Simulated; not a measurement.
Molecule: C₃H₇Se, net charge 0, doublet state. It need not be the lowest isomer of its formula. 
Coordinates optimised at B3LYP-D3(BJ)/def2-TZVP:
```
C
H 1 1.0895
H 1 1.0896 2 107.97
C 1 1.5191 2 112.07 3 123.58
H 4 1.0901 1 111.13 2 60.91
H 4 1.0904 5 107.90 1 -122.07
H 4 1.0935 5 108.11 6 -116.89
Se 1 1.9730 2 106.52 3 -111.73
C 8 1.8531 1 98.54 2 -54.14
H 9 1.0786 8 117.53 1 -176.19
H 9 1.0797 10 120.51 8 165.02
```
Charge 0, spin multiplicity 2.

Wanted: vertical electron affinity (to the singlet state of charge -1; a negative value means that the extra electron is unbound and the number depends on the basis; each state is the SCF solution reached for its spin), in eV. Cores are frozen in the correlated levels unless marked. UHF or UKS for open shells. No spin-orbit coupling. Frozen are the shells of the preceding noble gas and the d and f shells that filled before the atom's block. No relativistic terms. Anions need diffuse functions: aug- sets have them; def2-D sets add few. 

| level | program | vertical electron affinity (eV) |
|---|---|---|
| HF/aug-cc-pVDZ | unnamed code | -1.50 |
| HF/aug-cc-pVTZ | unnamed code | -1.48 |
| SVWN5/def2-TZVPD | unnamed code | 0.02 |
| PBE/def2-TZVPD | unnamed code | -0.24 |
| r2SCAN/def2-TZVPD | unnamed code | -0.43 |
| B3LYP/def2-TZVPD | unnamed code | -0.25 |
| PBE0/def2-TZVPD | unnamed code | -0.34 |
| BHLYP/def2-TZVPD | unnamed code | -0.50 |
| CAM-B3LYP/def2-TZVPD | unnamed code | -0.27 |
| wB97M-V/def2-TZVPD | unnamed code | -0.21 |
| wB97X-V/def2-TZVPD | unnamed code | -0.29 |
| wB97X/def2-TZVPD | unnamed code | -0.28 |
| B2PLYP/def2-TZVPD | unnamed code | -0.29 |
| MP2/aug-cc-pVDZ | unnamed code | -0.10 |
| SCS-MP2/aug-cc-pVDZ | unnamed code | -0.17 |
| CCSD/aug-cc-pVDZ | unnamed code | -0.36 |
| CCSD(T)/aug-cc-pVDZ | unnamed code | -0.26 |
